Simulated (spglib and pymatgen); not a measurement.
Na₂Zn₂O₃: a form to analyse

An unreduced description of a crystal follows.

```
CELL_PARAMETERS angstrom
      5.18707     9.74911    -1.80410
      8.04541     4.29985    -2.01927
    -12.18049     0.71694    -3.77337
ATOMIC_POSITIONS crystal
  Na 0.42761 0.31916 0.38815
  Na 0.42761 0.24499 0.10772
  Na 0.85367 0.38633 0.17512
  Na 0.92107 0.79527 0.60772
  Na 0.36021 0.92353 0.67512
  Na 0.92107 0.28850 0.39469
  Na 0.85367 0.89964 0.89469
  Na 0.36021 0.84282 0.88815
  O  0.99920 0.42469 0.96214
  O  0.64064 0.89181 0.82070
  O  0.39702 0.55789 0.89845
  O  0.37020 0.09109 0.15483
  O  0.91108 0.02339 0.12801
  O  0.88426 0.05659 0.38439
  O  0.28208 0.00037 0.32070
  O  0.64064 0.03325 0.46214
  O  0.91108 0.09035 0.88439
  O  0.88426 0.13761 0.65483
  O  0.37020 0.64529 0.39845
  O  0.39702 0.09803 0.62801
  Zn 0.35286 0.40768 0.68451
  Zn 0.84224 0.38052 0.89673
  Zn 0.92842 0.24594 0.59833
  Zn 0.92842 0.81578 0.39673
  Zn 0.43904 0.77310 0.38611
  Zn 0.43904 0.75676 0.09833
  Zn 0.84224 0.93974 0.18451
  Zn 0.35286 0.38072 0.88611
```

Task: Find the space group, the conventional cell and the occupied Wyckoff positions.

Result: Tetragonal, point group 422, Pearson symbol tP28; the primitive cell holds 28 atoms. Sites, in one of the equivalent choices of origin:

Space group P4₃2₁2 (No. 96); a = b = 6.1572 Å, c = 9.3432 Å, α = β = γ = 90.00°

```tsv
atom	site	symmetry	x	y	z
Na	8b	1	0.2533	0.4663	0.1469
Zn	8b	1	0.4569	0.2553	0.3857
O	4a	..2	0.1793	0.1793	0.0000
O	8b	1	0.2570	0.0134	0.3447
```

Structure: Materials Project mp-554845, relaxed with DFT. (spglib and pymatgen; tolerance 0.01 Å.)
